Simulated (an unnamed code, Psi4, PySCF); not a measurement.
C2H6Al2Br4, singlet, at a GFN2-xTB geometry (such geometries of metal compounds can be far from the true shape). Base run: PBE/STO-3G (PySCF).

The PySCF input:
```python
from pyscf import gto, scf, dft

mol = gto.Mole()
mol.atom = '''
    Al    1.278508   -0.002246   -0.017507
    Al   -1.280333    0.002126    0.071097
    C    -0.000086    1.784195   -0.027895
    H     0.877738    2.285826    0.429871
    H    -0.843166    2.286072    0.490951
    H    -0.036724    2.160243   -1.063296
    Br    2.478523   -0.001034    1.883525
    Br    2.241174   -0.002066   -2.047530
    C    -0.008068   -1.784499   -0.020223
    H    -0.881341   -2.278026    0.456382
    H     0.840426   -2.289721    0.484786
    H     0.001188   -2.165675   -1.054352
    Br   -2.344050    0.007809    2.051326
    Br   -2.372374   -0.004577   -1.891672
'''
mol.basis = 'sto-3g'
mol.charge = 0
mol.spin = 0
mol.verbose = 4
mol.build()

mf = dft.RKS(mol)
mf.xc = 'pbe'
mf.kernel()
```

The same geometry, method and basis name were run in the unnamed code and Psi4 and PySCF, at each program's defaults and at the settings that a row names. The base is PySCF at its defaults. Differences at the defaults can come from grids, fitting, cores and function types together.

```
code and settings                                                                             ΔE vs base (µEh)  basis functions        E (Eh)  SCF cycles  dipole (D)
--------------------------------------------------------------------------------------------  ----------------  ---------------  ------------  ----------  ----------
PySCF, defaults (exact integrals, its default grid, spherical functions)                                   0.0              106  -10740.04809           9        0.23
Psi4, defaults (density fitting with its default set, its default grid, spherical functions)               ___              106           ___           8        0.23
unnamed code, defaults (factorised integrals, its default grid, spherical functions)                           -78.1              106  -10740.04816           -           -
PySCF, density fitting with def2-universal-jkfit                                                           ___              106           ___           9        0.23
PySCF, fine grid                                                                                         -91.9              106  -10740.04818           9        0.23
Psi4, exact integrals, spherical functions, fine grid                                                    -83.1              106  -10740.04817          11        0.23
unnamed code, high accuracy                                                                                    -75.6              106  -10740.04816           -           -
```

Q: Fill in the missing entries.

A: 
- Psi4, defaults (density fitting with its default set, its default grid, spherical functions), ΔE vs base (µEh): -8537
- Psi4, defaults (density fitting with its default set, its default grid, spherical functions), E (Eh): -10740.05662
- PySCF, density fitting with def2-universal-jkfit, ΔE vs base (µEh): -8953
- PySCF, density fitting with def2-universal-jkfit, E (Eh): -10740.05704
